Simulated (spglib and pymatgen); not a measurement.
Space group I4/mcm (No. 140); a = 10.073 Å, b = 10.073 Å, c = 5.091 Å, α = 90.00°, β = 90.00°, γ = 90.00°

```
atom  site  symmetry       x       y       z
----  ----  --------  ------  ------  ------
Nb     16k       m..  0.0761  0.2191  0.0000
Nb      4b      -42m  0.0000  0.5000  0.2500
Si      8h      m.2m  0.3354  0.1646  0.0000
Si      4a       422  0.0000  0.0000  0.2500
```

All Si atoms are moved by 0.15 Å along [100], the rest is kept.

Question: What space group results, and how do the sites split?

Answer: Orthorhombic, point group mm2 (order 4, from 16), Pearson symbol oI32. (No energy is implied.) Sites in one of the equivalent settings:

Space group Ima2 (No. 46); a = 5.0912 Å, b = 10.0727 Å, c = 10.0727 Å, α = 90.00°, β = 90.00°, γ = 90.00°

```csv
atom,site,symmetry,x,y,z
Nb,4b,m..,0.2500,0.2191,0.1739
Nb,4b,m..,0.7500,0.2191,0.3261
Nb,4b,m..,0.7500,0.0761,0.0309
Nb,4b,m..,0.2500,0.0761,0.4691
Nb,4a,..2,0.0000,0.0000,0.7500
Si,4b,m..,0.2500,0.6646,0.1003
Si,4b,m..,0.2500,0.3354,0.4295
Si,4a,..2,0.0000,0.0000,0.2649
```

The structure is the DFT-relaxed one (GGA, GGA+U or r2SCAN) of Materials Project entry mp-567996. By spglib and pymatgen, symprec 0.01 Å.
